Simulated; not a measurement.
**Optical spectrum of Boron (R-3m, 12 atoms a cell) with electron-hole interaction**

Wanted: the optical gap of Boron (R-3m, 12 atoms a cell), as against its quasiparticle gap.

Program: an electronic-structure code. Level of theory: G0W0 and the Bethe-Salpeter equation on LDA, plane waves, PAW. Results are calculated unless marked as measured.

## (1) The starting structure

Symmetry: R-3m, No. 166, trigonal system. The conventional cell has a = 4.918 Å, b = 4.918 Å, c = 12.581 Å, α = 90.00°, β = 90.00°, γ = 120.00°. Nearest to B lie 6 B at 1.67 to 1.81 Å. Nearest to B lie 5 B at 1.79 to 1.81 Å.

Coordinates:

```cif
data_structure
_symmetry_space_group_name_H-M 'P 1'
_symmetry_Int_Tables_number 1
_cell_length_a 5.0643
_cell_length_b 5.0643
_cell_length_c 5.0643
_cell_angle_alpha 58.096
_cell_angle_beta 58.096
_cell_angle_gamma 58.096
_cell_volume 87.83
loop_
_atom_site_label
_atom_site_type_symbol
_atom_site_fract_x
_atom_site_fract_y
_atom_site_fract_z
_atom_site_occupancy
B1 B 0.01019 0.65361 0.01019 1
B2 B 0.01019 0.01019 0.65361 1
B3 B 0.65361 0.01019 0.01019 1
B4 B 0.98981 0.34639 0.98981 1
B5 B 0.34639 0.98981 0.98981 1
B6 B 0.98981 0.98981 0.34639 1
B7 B 0.22118 0.63060 0.22118 1
B8 B 0.22118 0.22118 0.63060 1
B9 B 0.63060 0.22118 0.22118 1
B10 B 0.77882 0.36940 0.77882 1
B11 B 0.36940 0.77882 0.77882 1
B12 B 0.77882 0.77882 0.36940 1
```

The cell and positions come from the Crystallography Open Database and are kept as given unless a step says otherwise. The default PAW set here is soft_2. Its files were made with PBE.

## (2) G0W0 for the gap opening

Now the one-shot GW correction: screening in the RPA, then the self-energy of the levels asked for.

This step: G0W0 on LDA, plane waves, PAW.

input.yaml

```yaml
crystal:
  lattice:
    - [2.45895, 1.4196754444, 4.1935]
    - [-2.45895, 1.4196754444, 4.1935]
    - [0.0, -2.8393508888, 4.1935]
  atoms:
    - { symbol: B, position: [0.01019, 0.65361, 0.01019] }
    - { symbol: B, position: [0.01019, 0.01019, 0.65361] }
    - { symbol: B, position: [0.65361, 0.01019, 0.01019] }
    - { symbol: B, position: [0.98981, 0.34639, 0.98981] }
    - { symbol: B, position: [0.34639, 0.98981, 0.98981] }
    - { symbol: B, position: [0.98981, 0.98981, 0.34639] }
    - { symbol: B, position: [0.22118, 0.6306, 0.22118] }
    - { symbol: B, position: [0.22118, 0.22118, 0.6306] }
    - { symbol: B, position: [0.6306, 0.22118, 0.22118] }
    - { symbol: B, position: [0.77882, 0.3694, 0.77882] }
    - { symbol: B, position: [0.3694, 0.77882, 0.77882] }
    - { symbol: B, position: [0.77882, 0.77882, 0.3694] }
kpoints:
  mp_grid: { grid: [4, 4, 4] }
hamiltonian:
  xc: lda
scf:
  occupations: { method: fixed }
gw:
  n_empty_bands: 564
  ecut_chi: 200.0
  qp_bands: [v4, c4]
  qp_kpoints: band_edges
  screening: { model: contour_deformation }
```

Run with:

```sh
$ dft run input.yaml --threads 3 --pin off --max-ram 64512MiB --backend cuda --events-out ev --progress --plain --runs-dir out --devices 1 --max-vram 24GiB  # rebuilt from the run's record
```

Numbers of over 12 decimals in the logs are rounded to 6 here.

Output:

```text
GPUs: using 1 of 1 available (devices: 1).
Engine: dft, x86_64-unknown-linux-gnu
Pseudopotentials: kind: paw
Pseudopotential: B, paw, valence charge 3, recommended cutoff 420 eV (normal), B.paw
Functional definition: SPW92
  exchange = slater_x
  correlation = pw_c
device memory: the entry about to start is reckoned to put 0.9 GiB on a device that reports 74.6 GiB free (of which the cap on the GPU budget leaves the run 24.0 GiB)
GPU FFT provider: cuFFT
GPU libraries: cuBLAS 13.8.2, cuFFT 12.4.0, cuSOLVER 12.3.4
Crystal: 12 atoms, lattice volume = 87.835 Å³
Basis set: ecut = 420 eV, 1731 PW (Γ)
Bands: 30, of which v1, the nominal top of the filled ones, is band 18 counted from 1 (17 counted from 0)
Symmetry: 12 space group operations
Space group: R-3m (ITA 166), of the structure as read, at distance tolerance 4.4e-5 Å
k-points: 13 of 64
Non-local potential: B, projectors of the file, l = 0: 2, l = 1: 2, l = 2: 1
PAW form: soft (Blöchl's): semilocal exchange-correlation on the pseudo side does not see the compensation charge
PAW frozen core: B, regenerated for the run's functional, and the local potential with it (the file was generated under x = pbe(κ = 0.804, μ = 0.219515), c = pbe(β = 0.066725))
PAW one-centre angular grid: B, 110 points (default); XC on 64 Gauss nodes
Initial density: superposition of atomic densities (neutral atoms: chi_scale 0, normalization atom), corrected by the library's trained network
Initial wavefunctions: pseudopotential atomic-orbital guess
GPU buffer pool allocated for 46656 grid points (all kernels)
GPU transforms: local potential and band sums: pruned to the plane-wave sphere, on 36×36×36
[...]
k-point 1: bands = [... 14 lower, 6.5174, 6.6443, 7.2164, 8.0848, 10.7135, 12.0085, 12.5919, 13.5981, ... 8 higher]
  k-point 2: bands = [... 14 lower, 6.0927, 6.8429, 7.0622, 8.1541, 10.6544, 11.9449, 12.3071, 13.5767, ... 8 higher]
  k-point 12: bands = [... 14 lower, 5.8067, 6.9004, 6.9004, 8.7273, 11.3281, 11.4827, 11.4827, 13.5849, ... 8 higher]
--- G₀W₀: contour deformation, 7 samples at zero and on the imaginary axis and 2 off it, 64 q-points, 564 empty bands' worth ---
  eigenvalues of the whole cell's RPA ε∞ on this k-mesh (on a slab, of 1 + 4πα/V) = 7.4690, 10.2524, 10.2524; static W/v taken at q = 0 is 0.107661
  gw.qp_kpoints: band_edges: 13 of 13 stored k-points solved, in 1 pass; an edge of the gap read off the rows below is read off those points alone
    ik  band        ε_KS         Σx   Σc(E_QP)       V_xc       Z   E_QP_lin       E_QP  E_QP is
     0    15      7.3697   -15.1656     1.2465   -13.4786  0.7827     6.9275     6.9292  root
     0    16      7.9092   -17.1281     2.0119   -14.5672  0.7754     7.3570     7.3602  root
     0    17      7.9092   -17.1281     2.0119   -14.5672  0.7754     7.3570     7.3602  root
     0    18      8.3727   -15.4807     0.7701   -14.4503  0.7894     8.1119     8.1123  root
     0    19     10.1695    -8.1854    -3.8012   -12.2361  0.8042    10.4194    10.4190  root
     0    20     13.1976    -7.3112    -5.8305   -13.6606  0.7602    13.7213    13.7165  root
     0    21     13.1976    -7.3112    -5.8305   -13.6606  0.7602    13.7213    13.7165  root
     0    22     13.4095    -8.2713    -5.2588   -14.0327  0.7717    13.9126    13.9121  root
[...]
12    19     11.3281    -7.9198    -4.4964   -12.8423  0.7917    11.7559    11.7543  root
    12    20     11.4827    -8.5331    -4.4884   -13.4479  0.7899    11.9107    11.9091  root
    12    21     11.4827    -8.5331    -4.4884   -13.4479  0.7899    11.9107    11.9091  root
    12    22     13.5849    -7.3755    -6.0868   -13.9338  0.7500    14.0603    14.0565  root
[key lines of the parts left out:]
SCF converged after 6 iterations
Free energy (F): -1797.135496 eV
Fermi energy:    8.727306 eV
```

Wall time 19 s (1 × NVIDIA H100 80GB HBM3 (shared by 3 runs) with 3 threads of AMD EPYC 7R13 (Zen 3), shared host); peak memory 2 GiB; 34 s of CPU time.

Reading the cycles: dr2 is the Hartree energy of the density residual (eV), the measure of convergence; HF is the Harris–Foulkes estimate of the energy, which meets the free energy F at convergence.

Numbers from this step:

```yaml
bands_summed: 582
rpa_eps_infinity_on_this_mesh_eigenvalues: 7.469, 10.25, 10.25
plane_waves_in_the_screening_matrix: 549
q_points_in_the_mesh: 64
g0w0_gap_on_the_mesh: 1.932 eV
k_of_the_valence_top: -0.5, -0.5, -0.5
k_of_the_conduction_bottom: 0, 0, 0
starting_gap_on_the_mesh: 1.442 eV
z_at_the_valence_top: 0.7913
z_at_the_conduction_bottom: 0.8042
least_direct_g0w0_gap_on_the_computed_points: 2.307 eV
```

The gap on the mesh goes from 1.44 eV to 1.93 eV, a correction of +0.49 eV. Between the two edge states, bare exchange in place of the xc potential would open the gap by 4.86 eV, and correlation takes back 4.37 eV.

The least gap on the mesh changes by +0.490 eV; this is taken as a rigid shift (scissors) of the empty bands in the next step.

## (3) Excitons and spectrum

Optical absorption needs the electron-hole interaction, solved here in a basis of vertical transitions on the mesh. The screening is rebuilt for this mesh, statically, with 142 empty bands and 150 eV, which need not match the G0W0 run that gave the shift.

This step: Bethe-Salpeter equation with static RPA screening on LDA, plane waves, PAW.

Changes to input.yaml since step 2:

```diff
@@ -25,6 +25,14 @@
 gw:
-  n_empty_bands: 564
-  ecut_chi: 200.0
-  qp_bands: [v4, c4]
-  qp_kpoints: band_edges
-  screening: { model: contour_deformation }
+  n_empty_bands: 142
+  ecut_chi: 150
+  qp_bands: [v1, c1]
+  qp_kpoints: []
+  bse:
+    transition_bands: [v9, c8]
+    qp_source: scissors
+    spin: both
+    broadening: 0.15
+    e_max: 8
+    de: 0.05
+    n_excitons: 12
+    scissors: 0.49
```

Output:

```text
GPUs: using 1 of 1 available (devices: 1).
[...]
GPU FFT provider: cuFFT
GPU libraries: cuBLAS 13.8.2, cuFFT 12.4.0, cuSOLVER 12.3.4
Crystal: 12 atoms, lattice volume = 87.835 Å³
Basis set: ecut = 420 eV, 1731 PW (Γ)
Bands: 30, of which v1, the nominal top of the filled ones, is band 18 counted from 1 (17 counted from 0)
Symmetry: 12 space group operations
[...]
k-points: 13 of 64
[...]
GPU buffer pool allocated for 46656 grid points (all kernels)
[...]
SCF iter   1: F=—  HF=-1797.153366 eV  |F-HF|=—  |Δ(HF+E_count)|=         —  Δρ=7.59e-3  dr2=4.11e-2  ethr=1.77e-3  ⟨swp⟩=4.2  Hψ=1815  notcnv=0  defer=125
[...]
SCF iter   6: F=-1797.135496 eV  HF=-1797.135496 eV  |F-HF|=1.09e-8  |Δ(HF+E_count)|=   2.02e-6  Δρ=1.24e-5  dr2=6.35e-8  ethr=2.78e-10  ⟨swp⟩=9.5  Hψ=2079  notcnv=0
SCF 1 converged in 6 iterations: F = -1797.135496 eV  dr2 = 6.35e-8
[...]
NSCF: frozen V_eff on 13 k-points, pencils in batches of 32, up to order 120
[...]
NSCF: frozen V_eff on 13 k-points
G₀W₀ screening: q 1/13
[... further progress lines ...]
BSE kernel: spin channel 1/2
BSE solve: spin channel 1/2
BSE kernel: spin channel 2/2
BSE solve: spin channel 2/2
[...]
SCF converged after 6 iterations
Free energy (F): -1797.135496 eV
[...]
Internal energy: -1797.135496 eV  (E = F + TS)
E sigma→0 (E₀):  -1797.135496 eV
Fermi energy:    8.727306 eV
[...]
--- Band table (eV; the first three rows and the last of 13) ---
  k-point 0: bands = [... 14 lower, 7.3697, 7.9092, 7.9092, 8.3727, 10.1695, 13.1976, 13.1976, 13.4095, ... 8 higher]
  k-point 1: bands = [... 14 lower, 6.5174, 6.6443, 7.2164, 8.0848, 10.7135, 12.0085, 12.5919, 13.5981, ... 8 higher]
  k-point 2: bands = [... 14 lower, 6.0927, 6.8429, 7.0622, 8.1541, 10.6544, 11.9449, 12.3071, 13.5767, ... 8 higher]
  k-point 12: bands = [... 14 lower, 5.8067, 6.9004, 6.9004, 8.7273, 11.3281, 11.4827, 11.4827, 13.5849, ... 8 higher]
--- G₀W₀: static screening alone, 64 q-points, 142 empty bands' worth ---
[...]
no quasiparticle row is asked (gw.qp_kpoints: []): no self-energy is formed
--- BSE, the full Hamiltonian: transition bands 10..26 (1-based), QP source scissors Δ = 0.4900 eV, η = 0.1500 eV ---
  direct gap over the transition bands E_g = 2.2869 eV
  independent-particle ε₂ (isotropic): the first peak in photon energy that reaches 0.5 of the largest value on the photon grid stands at 4.3000 eV
  singlet: D = 4642 transitions (at most N_k N_v N_c = 64·10·9), matrices of 28.75 MB by symmetry, their asymmetry as assembled 4.92e-13
    solver: dense (4642 poles)
    ε₂ (isotropic): the first peak in photon energy that reaches 0.5 of the largest value on the photon grid stands at 4.0000 eV
    lowest excitons Ω (binding E_g − Ω): Ω1 = 2.0590 eV (0.2279 eV) Ω2 = 2.2503 eV (0.0366 eV) Ω3 = 2.2577 eV (0.0291 eV)
  triplet (exchange-off; dark — its exciton energies are the physical product): D = 4642 transitions (at most N_k N_v N_c = 64·10·9), matrices of 28.75 MB by symmetry, their asymmetry as assembled 4.93e-13
    solver: dense (4642 poles)
[...]
```

The job ended after 12 s (1 × NVIDIA H100 80GB HBM3 (shared by 3 runs) with 3 threads; peak memory 1.4 GiB).

bse_excitons.tsv:

```text
# bse excitons: channel = singlet, n_excitons = 12 (ranked ascending in energy_ev)
# transition_bands = [10, 26] (1-based inclusive; [v9, c8]), kernel dimension D = 4642 (at most N_k N_v N_c = 64 x 10 x 9), memory of the matrices that symmetry leaves = 28750848 bytes
# qp_source = scissors, shift_ev = 0.490000
# broadening_ev = 0.150000
# hamiltonian = full (excitation and de-excitation coupled)
# exchange_cutoff = 401.769 eV
# solver = dense
# direct_gap_ev = 2.286869
# matrix_asymmetry = 4.922566e-13
# rank	energy_ev	weight_ang2	binding_ev
1	2.058998	0.000000e0	0.227871
2	2.250296	0.000000e0	0.036573
3	2.257733	0.000000e0	0.029136
4	2.536114	0.000000e0	-0.249245
5	2.536114	0.000000e0	-0.249245
6	2.765238	0.000000e0	-0.478369
7	2.773133	0.000000e0	-0.486265
8	2.773133	0.000000e0	-0.486265
9	2.882698	0.000000e0	-0.595830
10	2.898952	0.000000e0	-0.612083
11	2.909486	0.000000e0	-0.622617
12	2.909486	0.000000e0	-0.622617
```

This step gave:

- RPA ε∞ on this mesh (eigenvalues): 7.464, 10.25, 10.25
- lowest singlet exciton: 2.059 eV
- binding of the lowest state below the direct gap: 0.2279 eV
- direct gap of the transition levels: 2.287 eV
- transitions in the window: 4642
- lowest triplet exciton: 2.053 eV
- triplet binding: 0.2337 eV

The binding is 0.90 times the screened Coulomb term of one mesh cell (0.25 eV), so it is not shown settled.

The lowest singlet stands at 2.059 eV, 0.228 eV under the least direct gap on its mesh.

The ε₂ has structure finer than the step of the table below, so its rows give means over 0.5 eV, whole bins alone (the curve runs from 0 to 8 eV). Peaks (eV: height): BSE xx=yy 4.00: 17.9, 5.20: 23.8, 6.05: 14.9; BSE zz 4.75: 11.8, 5.75: 8.41, 6.55: 9.18; no interaction, no local fields xx=yy 4.55: 18.2, 5.50: 20.9, 6.40: 15.9; no interaction, no local fields zz 4.95: 11.8, 6.10: 10.6, 6.80: 10.4, 7.55: 10.0.

Lorentzian half-width 0.15 eV; transition window only. Limits: finite bands, cutoff and mesh; exciton not shown settled in the k mesh. Table of ε₂ by photon energy; means over each step:

```
photon energy (eV)  BSE xx=yy  BSE zz  no interaction, no local fields xx=yy  no interaction, no local fields zz
               0.5     0.0606  0.0257                                 0.0456                              0.0223
               1.0      0.133  0.0551                                 0.0983                              0.0472
               1.5      0.238  0.0943                                  0.169                              0.0785
               2.0      0.432   0.156                                  0.285                               0.124
               2.5       1.02   0.289                                  0.540                               0.202
               3.0       4.61    1.02                                   1.94                               0.421
               3.5       8.87    2.56                                   5.07                                1.30
               4.0       16.7    4.51                                   9.99                                3.33
               4.5       13.1    9.51                                   15.3                                6.12
               5.0       16.4    7.85                                   10.2                                10.0
               5.5       15.5    6.58                                   17.7                                6.03
               6.0       12.8    7.67                                   13.2                                9.78
               6.5       9.29    8.07                                   14.3                                9.23
               7.0       9.40    7.34                                   10.9                                8.57
               7.5       8.09    7.01                                   11.3                                9.48
```

Lorentzian half-width 0.15 eV; transition window only. ε₁ against photon energy:

```
photon energy (eV)  BSE xx=yy  BSE zz  no interaction, no local fields xx=yy  no interaction, no local fields zz
              0.00       9.62    6.05                                   9.11                                6.16
              0.25       9.64    6.06                                   9.13                                6.17
              0.50       9.72    6.09                                   9.18                                6.20
              0.75       9.84    6.14                                   9.28                                6.25
              1.00       10.0    6.22                                   9.42                                6.31
              1.25       10.3    6.33                                   9.60                                6.40
              1.50       10.6    6.46                                   9.85                                6.52
              1.75       11.1    6.64                                   10.2                                6.66
              2.00       11.7    6.86                                   10.6                                6.85
              2.25       12.5    7.15                                   11.1                                7.07
              2.50       13.7    7.54                                   11.8                                7.36
              2.75       15.5    8.08                                   12.8                                7.73
              3.00       16.8    8.90                                   14.4                                8.24
              3.25       16.7    8.93                                   15.1                                8.98
              3.50       16.6    10.1                                   14.7                                9.18
              3.75       18.2    9.83                                   16.0                                10.4
              4.00       11.8    9.48                                   17.4                                10.3
              4.25       8.61    11.4                                   14.0                                10.4
              4.50       3.61    8.63                                   12.7                                12.3
              4.75       8.44    5.29                                   4.18                                10.2
              5.00       11.0    2.31                                   8.08                                6.03
              5.25       1.43    3.97                                   12.0                                3.62
              5.50      -3.12    5.60                                   7.86                                6.16
              5.75     -0.993    4.49                                  0.778                                7.93
              6.00      0.316    2.89                                  0.943                                6.25
              6.25      -4.38    3.27                                   3.41                                3.48
              6.50      -2.98    3.15                                  -1.18                                2.68
              6.75      -1.78   0.978                                  -2.51                                3.08
              7.00      -2.52    1.73                                  -1.11                                1.43
              7.25      -3.25   0.651                                  -1.47                                2.78
              7.50      -4.83   0.429                                  -2.45                                1.72
              7.75      -4.14   0.481                                  -4.33                               0.112
              8.00      -3.97  -0.451                                  -4.00                             -0.0889
```

## (4) Results

| Quantity | Value |
| --- | --- |
| direct gap of the transition levels | 2.287 eV |
| lowest singlet exciton | 2.059 eV (not shown settled in the k mesh) |
| binding of the lowest state below the direct gap | 0.228 eV (not shown settled in the k mesh) |
| lowest triplet exciton | 2.053 eV (not shown settled in the k mesh) |
| BSE settings | 4×4×4 mesh, bands v9 to c8, scissors 0.49 eV, screening to 150 eV, broadening 0.15 eV |
| known limits | not at the basis limit |

**Reading.** The lowest singlet lies at 2.059 eV, 0.228 eV below the direct gap of 2.287 eV; all 12 listed states are dark or nearly so. The lowest triplet lies 6 meV below the lowest singlet, which need not be its partner. Averaged over the axes and within the window, the tallest peak of ε₂ lies at 5.5 eV without the electron-hole interaction and at 5.2 eV with it (not always the same feature), and its height goes from 16 to 18; the share of the area under ε₂ that lies below the direct gap goes from 1 % (broadening alone) to 1 %. One cell of this mesh carries a screened Coulomb term of about 0.25 eV (Madelung constant of a cube times e² over ε∞ and the supercell's size, a rough estimate for this lattice), and the binding is 0.90 times that, so much of it may be the mesh's own, and it is not shown settled. A rigid shift treats all transitions alike. In the G0W0 table the openings from the upper filled bands to the empty bands at the same k run from +0.51 to +1.13 eV (median +0.88), where the shift is +0.49 eV, so peaks stand off by such differences. Screening is static and electronic alone, with no phonons, and the spectrum holds only transitions inside the band window.

[Paths, hosts, dates, memory and timing lines, banners, echoed tables and standing remarks are left out of the program output.]

[Logs are printed without paths, hosts, clocks, repeated set-up lines and the standing remarks that a program may print on its own settings, such as how far it seeks lower states.]

[Runs of the session that timed out or met a known fault of the program may be left out.]

[Cells called generated may have been cut or substituted from an entry of the Crystallography Open Database or the Materials Project.]

[Hosts, paths, dates, database ids (printed as entryN), source tags and the programs' standing remarks are cut or masked in the printed files.]
